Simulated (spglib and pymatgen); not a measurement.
Space group Fm-3m (No. 225); a = 11.623 Å, b = 11.623 Å, c = 11.623 Å, α = 90.00°, β = 90.00°, γ = 90.00°

```json
[
 {"atom": "K", "site": "4b", "symmetry": "m-3m", "x": "0.5000", "y": "0.5000", "z": "0.5000"},
 {"atom": "Cs", "site": "8c", "symmetry": "-43m", "x": "0.2500", "y": "0.2500", "z": "0.2500"},
 {"atom": "La", "site": "4a", "symmetry": "m-3m", "x": "0.0000", "y": "0.0000", "z": "0.0000"},
 {"atom": "Cl", "site": "24e", "symmetry": "4m.m", "x": "0.0000", "y": "0.0000", "z": "0.2389"}
]
```

**Question.** List all atoms of the conventional cell.

**Answer.** 40 atoms, in fractional coordinates:

| atom | x | y | z |
|---|---|---|---|
| K | 0.0000 | 0.0000 | 0.5000 |
| K | 0.0000 | 0.5000 | 0.0000 |
| K | 0.5000 | 0.0000 | 0.0000 |
| K | 0.5000 | 0.5000 | 0.5000 |
| Cs | 0.2500 | 0.2500 | 0.2500 |
| Cs | 0.2500 | 0.2500 | 0.7500 |
| Cs | 0.2500 | 0.7500 | 0.2500 |
| Cs | 0.2500 | 0.7500 | 0.7500 |
| Cs | 0.7500 | 0.2500 | 0.2500 |
| Cs | 0.7500 | 0.2500 | 0.7500 |
| Cs | 0.7500 | 0.7500 | 0.2500 |
| Cs | 0.7500 | 0.7500 | 0.7500 |
| La | 0.0000 | 0.0000 | 0.0000 |
| La | 0.0000 | 0.5000 | 0.5000 |
| La | 0.5000 | 0.0000 | 0.5000 |
| La | 0.5000 | 0.5000 | 0.0000 |
| Cl | 0.0000 | 0.0000 | 0.2389 |
| Cl | 0.0000 | 0.0000 | 0.7611 |
| Cl | 0.0000 | 0.2389 | 0.0000 |
| Cl | 0.0000 | 0.2611 | 0.5000 |
| Cl | 0.0000 | 0.5000 | 0.2611 |
| Cl | 0.0000 | 0.5000 | 0.7389 |
| Cl | 0.0000 | 0.7389 | 0.5000 |
| Cl | 0.0000 | 0.7611 | 0.0000 |
| Cl | 0.2389 | 0.0000 | 0.0000 |
| Cl | 0.2389 | 0.5000 | 0.5000 |
| Cl | 0.2611 | 0.0000 | 0.5000 |
| Cl | 0.2611 | 0.5000 | 0.0000 |
| Cl | 0.5000 | 0.0000 | 0.2611 |
| Cl | 0.5000 | 0.0000 | 0.7389 |
| Cl | 0.5000 | 0.2389 | 0.5000 |
| Cl | 0.5000 | 0.2611 | 0.0000 |
| Cl | 0.5000 | 0.5000 | 0.2389 |
| Cl | 0.5000 | 0.5000 | 0.7611 |
| Cl | 0.5000 | 0.7389 | 0.0000 |
| Cl | 0.5000 | 0.7611 | 0.5000 |
| Cl | 0.7389 | 0.0000 | 0.5000 |
| Cl | 0.7389 | 0.5000 | 0.0000 |
| Cl | 0.7611 | 0.0000 | 0.0000 |
| Cl | 0.7611 | 0.5000 | 0.5000 |

The structure is the DFT-relaxed one (GGA, GGA+U or r2SCAN) of Materials Project entry mp-1113044. By spglib and pymatgen, symprec 0.01 Å.
